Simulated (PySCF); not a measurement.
Gas-phase reaction: 2 GaCl + 3 O ⇌ Ga2O + 2 ClO

Energies from PySCF (xtb for GFN2), thermal terms from the rigid-rotor harmonic-oscillator model, ideal gas at 1 bar. † marks an energy on the PBE0/def2-TZVP geometry and frequencies; other levels use their own. Open shells (unrestricted): O (multiplicity 3, electronic degeneracy 9), ClO (multiplicity 2, electronic degeneracy 4); the rest are closed-shell singlets. GFN2 has no spin-polarisation term. Spin-orbit splitting is ignored; it lowers the true energy and changes the entropy of O, ClO. Ga: all electrons, no relativistic terms. The harmonic model lacks anharmonicity and excited electronic states, which grow with temperature; levels with a mode under 35 cm⁻¹ are left out. Soft modes under 120 cm⁻¹ make the harmonic entropy rough for Ga2O.

ΔH° and ΔS° at 298 K: BLYP/def2-TZVP† -591 kJ, -225 J/K; GFN2-xTB -1491 kJ, -234 J/K; PBE/def2-SVP -593 kJ, -221 J/K; PBE/def2-TZVP† -632 kJ, -225 J/K; PBE0/def2-SVP† -434 kJ, -225 J/K; PBE0/def2-TZVP -490 kJ, -225 J/K.

Problem. With the heat capacities included, give log10 K (1 bar) at 500, 600, 1000, 1800, 2000 K from BLYP/def2-TZVP†, GFN2-xTB, PBE/def2-SVP, PBE/def2-TZVP†, PBE0/def2-SVP†, PBE0/def2-TZVP.

Solution. 
```tsv
T (K)	BLYP/def2-TZVP†	GFN2-xTB	PBE/def2-SVP	PBE/def2-TZVP†	PBE0/def2-SVP†	PBE0/def2-TZVP
500	49.9	143.5	50.4	54.2	33.5	39.4
600	39.6	117.5	40.0	43.2	25.9	30.8
1000	18.8	65.4	19.2	21.0	10.6	13.6
1800	5.0	30.7	5.3	6.2	0.4	2.1
2000	3.3	26.3	3.6	4.3	-0.9	0.6
```
